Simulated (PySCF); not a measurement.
Mg(SeH)(OSiH3) (H4MgOSeSi), SMILES [SiH3][O][Mg][SeH]. Atoms are numbered in the order given.

```xyz
8

Mg     0.0868    -0.0797    -0.0770
Se    -1.4291     1.3739     1.1496
H     -1.2335     0.5124     2.3477
O      1.2120    -1.1489    -1.0067
Si     2.2389    -2.1238    -1.8594
H      1.4801    -3.0383    -2.7922
H      3.0611    -2.9935    -0.9375
H      3.1986    -1.3111    -2.6965
```
Charge 0, spin multiplicity 1.

Geometry: PBE-D3(BJ)/def2-SVP. The structure was generated by enumeration; whether it is a known compound was not checked. The values are those of a single conformer.

Computed with PBE-D3(BJ)/def2-SVP (PySCF).

Frequencies are harmonic and unscaled.

A small imaginary wavenumber (i) marks a very flat motion, where grid noise or a shallow saddle decides the sign.

```json
[
 {"mode": "1", "ν (cm⁻¹)": "23i", "IR (km/mol)": "3.1", "moving atoms (share of kinetic energy)": "H 99 %"},
 {"mode": "2", "ν (cm⁻¹)": "48", "IR (km/mol)": "1.1", "moving atoms (share of kinetic energy)": "O 34 %, Mg 28 %, Si 17 %, H 13 %"},
 {"mode": "3", "ν (cm⁻¹)": "48", "IR (km/mol)": "1.0", "moving atoms (share of kinetic energy)": "O 35 %, Mg 28 %, Si 17 %, H 13 %"},
 {"mode": "4", "ν (cm⁻¹)": "127", "IR (km/mol)": "42.1", "moving atoms (share of kinetic energy)": "Mg 51 %, O 40 %"},
 {"mode": "5", "ν (cm⁻¹)": "135", "IR (km/mol)": "40.5", "moving atoms (share of kinetic energy)": "Mg 57 %, O 38 %"},
 {"mode": "6", "ν (cm⁻¹)": "221", "IR (km/mol)": "1.2", "moving atoms (share of kinetic energy)": "Se 44 %, Si 33 %, O 13 %"},
 {"mode": "7", "ν (cm⁻¹)": "493", "IR (km/mol)": "2.2", "moving atoms (share of kinetic energy)": "H 95 %"},
 {"mode": "8", "ν (cm⁻¹)": "564", "IR (km/mol)": "32.6", "moving atoms (share of kinetic energy)": "Mg 71 %, Si 22 %"},
 {"mode": "9", "ν (cm⁻¹)": "706", "IR (km/mol)": "50.9", "moving atoms (share of kinetic energy)": "H 83 %, Si 10 %"},
 {"mode": "10", "ν (cm⁻¹)": "706", "IR (km/mol)": "51.2", "moving atoms (share of kinetic energy)": "H 83 %, Si 10 %"},
 {"mode": "11", "ν (cm⁻¹)": "921", "IR (km/mol)": "72.2", "moving atoms (share of kinetic energy)": "H 96 %"},
 {"mode": "12", "ν (cm⁻¹)": "921", "IR (km/mol)": "72.4", "moving atoms (share of kinetic energy)": "H 96 %"},
 {"mode": "13", "ν (cm⁻¹)": "970", "IR (km/mol)": "374.8", "moving atoms (share of kinetic energy)": "H 90 %, Si 10 %"},
 {"mode": "14", "ν (cm⁻¹)": "1047", "IR (km/mol)": "466.0", "moving atoms (share of kinetic energy)": "O 76 %, Si 15 %"},
 {"mode": "15", "ν (cm⁻¹)": "2128", "IR (km/mol)": "179.0", "moving atoms (share of kinetic energy)": "H 96 %"},
 {"mode": "16", "ν (cm⁻¹)": "2128", "IR (km/mol)": "178.3", "moving atoms (share of kinetic energy)": "H 96 %"},
 {"mode": "17", "ν (cm⁻¹)": "2134", "IR (km/mol)": "129.4", "moving atoms (share of kinetic energy)": "H 99 %"},
 {"mode": "18", "ν (cm⁻¹)": "2341", "IR (km/mol)": "12.7", "moving atoms (share of kinetic energy)": "H 99 %"}
]
```
